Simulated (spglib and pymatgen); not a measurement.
```yaml
crystal:
  lattice:
    - [-4.47034, 4.47034, 1.58485]
    - [4.47034, -4.47034, 1.58485]
    - [4.47034, 4.47034, -1.58485]
  atoms:
    - { symbol: V, position: [0.30062, 0.62038, 0.92100] }
    - { symbol: V, position: [0.69938, 0.37962, 0.07900] }
    - { symbol: V, position: [0.37962, 0.30062, 0.68024] }
    - { symbol: V, position: [0.62038, 0.69938, 0.31976] }
    - { symbol: V, position: [0.00000, 0.00000, 0.00000] }
    - { symbol: S, position: [0.93563, 0.27142, 0.20705] }
    - { symbol: S, position: [0.06437, 0.72858, 0.79295] }
    - { symbol: S, position: [0.72858, 0.93563, 0.66421] }
    - { symbol: S, position: [0.27142, 0.06437, 0.33579] }
```

Give it as an XYZ file.


```xyz
9
Lattice="-4.4703 4.4703 1.5849 4.4703 -4.4703 1.5849 4.4703 4.4703 -1.5849" Properties=species:S:1:pos:R:3 pbc="T T T"
V      5.5466     2.6877     0.0000
V     -1.0763     1.7826     1.5849
V      2.6877     3.3941     0.0000
V      1.7826     1.0763     1.5849
V      0.0000     0.0000     0.0000
S     -2.0437     3.8948     1.5849
S      6.5140     0.5755     0.0000
S      3.8948     2.0437     1.5849
S      0.5755     2.4267     0.0000
```

Structure: Materials Project mp-1133, relaxed with DFT. (spglib and pymatgen; tolerance 0.01 Å.)
